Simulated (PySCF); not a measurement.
Gas-phase reaction: 3 CH3CF3 + C3H4 (allene) = 4 CH2F + 5 CHF

Computed with PySCF (xtb for GFN2) and rigid-rotor harmonic-oscillator thermochemistry at 1 bar. † marks an energy on the PBE0/def2-TZVP geometry and frequencies; other levels use their own. Open shells (unrestricted): CH2F (multiplicity 2); the rest are closed-shell singlets. GFN2 has no spin-polarisation term. CH2F, CHF: computed as isolated molecules; such fragments, hydroxides, amides, oligomers or adducts are transient or little studied in the gas. The harmonic model lacks anharmonicity and excited electronic states, which grow with temperature; levels with a mode under 35 cm⁻¹ are left out. Internal rotation in CH3CF3 is treated as a harmonic vibration of one conformer, which makes the entropy rough.

ΔH° and ΔS° at 298 K: GFN2-xTB 2908 kJ, 949 J/K; HF/def2-TZVP† 2269 kJ, 959 J/K; M06-2X/def2-TZVP† 2717 kJ, 959 J/K; PBE0/def2-QZVP† 2727 kJ, 959 J/K.

Q: With the heat capacities included, give log10 K (1 bar) at 1000, 1200, 1800, 2000, 2500 K from GFN2-xTB, HF/def2-TZVP†, M06-2X/def2-TZVP†, PBE0/def2-QZVP†.

A: 
```csv
T (K),GFN2-xTB,HF/def2-TZVP†,M06-2X/def2-TZVP†,PBE0/def2-QZVP†
1000,-102.4,-68.4,-91.8,-92.4
1200,-77.3,-48.9,-68.4,-68.8
1800,-35.8,-16.6,-29.6,-29.9
2000,-27.6,-10.2,-21.9,-22.2
2500,-13.0,1.1,-8.3,-8.5
```
